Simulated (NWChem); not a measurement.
|  | SMILES | formula | geometry optimised at |
|---|---|---|---|
| A | C=CC(=C)Cl | C4H5Cl | PBE0/def2-SVP |
| B | C=CCBF | C3H6BF | PBE0/def2-SVP |
| C | C=[CH][Al]([F])[F] | C2H3AlF2 | PBE0/def2-SVP |
| D | CC[Te]S | C2H6STe | PBE0/def2-SVP |

Task: Rank by dipole moment, lowest first, as NWChem gives it at M05-2X/def2-SVP; def2 core potentials past Kr. Flexible species stand in one conformer each, which need not be the lowest.

Result: B (0.95 D), A (1.39 D), D (1.98 D), C (2.51 D)
